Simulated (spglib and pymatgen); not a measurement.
# K3Cu3P2 structure problem

```
CELL_PARAMETERS angstrom
      2.82906     1.63336     6.66204
     -2.82906     1.63336     6.66204
      0.00000    -3.26672     6.66204
ATOMIC_POSITIONS crystal
  K  0.90814 0.90814 0.90814
  K  0.09186 0.09186 0.09186
  K  0.50000 0.50000 0.50000
  Cu 0.50000 0.00000 0.50000
  Cu 0.50000 0.50000 0.00000
  Cu 0.00000 0.50000 0.50000
  P  0.25702 0.25702 0.25702
  P  0.74298 0.74298 0.74298
```

Q: Compute the reciprocal basis b1, b2, b3 (a_i·b_j = 2π δ_ij).

A: rows in 1/Å:
```
 1.1105   0.6411   0.3144
-1.1105   0.6411   0.3144
 0.0000  -1.2823   0.3144
```

Zone volume 1.343 Å⁻³.

Q: How many irreducible k-points remain of a Γ-centred 5×5×5 mesh, with time reversal?

A: 19 of 125.

Q: Give a standard band path and its points in this reciprocal basis.

A: This is not unique; one that fits is the path of Hinuma et al. (seekpath, lattice type hR1): Γ–T, T–H_2, H_0–L, L–Γ, Γ–S_0, S_2–F, F–Γ.

```csv
point,k1,k2,k3
Γ,0.0000,0.0000,0.0000
T,0.5000,0.5000,0.5000
H_2,0.7933,0.2067,0.5000
H_0,0.5000,-0.2067,0.2067
L,0.5000,0.0000,0.0000
S_0,0.3534,-0.3534,0.0000
S_2,0.6466,0.0000,0.3534
F,0.5000,0.0000,0.5000
```

Coordinates from mp-7439 of the Materials Project (computed, not measured). Worked out with spglib and pymatgen to 0.01 Å.
